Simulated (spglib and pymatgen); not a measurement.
**SmZnSn: one structure**

```cif
data_Sm4Sn4Zn4
_chemical_formula_sum 'Sm4 Zn4 Sn4'
_space_group_name_H-M_alt 'P63/mmc'
_space_group_IT_number 194
_space_group_name_Hall '-P 6c 2c'
_cell_length_a 4.49701
_cell_length_b 4.49701
_cell_length_c 16.46500
_cell_angle_alpha 90.000
_cell_angle_beta 90.000
_cell_angle_gamma 120.000
loop_
_atom_site_label
_atom_site_type_symbol
_atom_site_symmetry_multiplicity
_atom_site_Wyckoff_symbol
_atom_site_fract_x
_atom_site_fract_y
_atom_site_fract_z
_atom_site_occupancy
Sm1 Sm 2 a 0.00000 0.00000 0.00000 1
Sm2 Sm 2 b 0.00000 0.00000 0.25000 1
Zn1 Zn 4 f 0.33333 0.66667 0.15888 1
Sn1 Sn 4 f 0.66667 0.33333 0.11540 1
```

Q: Which lines does a powder of this crystal give with Cu Kα radiation (λ = 1.54184 Å)?

A: Simulated powder pattern, Cu Kα, λ = 1.54184 Å (kinematic, ideal powder, no thermal factors, no anomalous dispersion; the 30 strongest lines at most, above 1 %, up to 2θ = 90°):

```csv
2θ (°),d (Å),I/Imax (%),hkl
22.83,3.895,6.0,(1 0 -1 0)
23.47,3.790,1.0,(1 0 -1 1)
28.09,3.176,15,(1 0 -1 3)
31.63,2.829,100,(1 0 -1 4)
40.10,2.249,57,(1 1 -2 0)
44.00,2.058,7.6,(0008)
45.03,2.013,13,(1 0 -1 7)
49.68,1.835,3.0,(2 0 -2 3)
50.13,1.820,5.4,(1 0 -1 8)
51.95,1.760,24,(2 0 -2 4)
61.03,1.518,17,(1 1 -2 8)
61.86,1.500,4.9,(2 0 -2 7)
65.67,1.422,2.5,(2 1 -3 3)
66.05,1.414,2.3,(2 0 -2 8)
66.98,1.397,5.5,(1 0 -1 11)
67.59,1.386,22,(2 1 -3 4)
72.86,1.298,9.4,(3 0 -3 0)
73.13,1.294,4.5,(1 0 -1 12)
76.32,1.248,5.2,(2 1 -3 7)
80.16,1.197,2.7,(2 1 -3 8)
81.03,1.187,3.2,(2 0 -2 11)
82.33,1.171,1.7,(1 1 -2 12)
86.58,1.124,6.0,(2 2 -4 0)
86.84,1.122,3.0,(2 0 -2 12)
89.19,1.098,6.2,(3 0 -3 8)
```

Coordinates from mp-570159 of the Materials Project (computed, not measured). By spglib and pymatgen, symprec 0.01 Å.
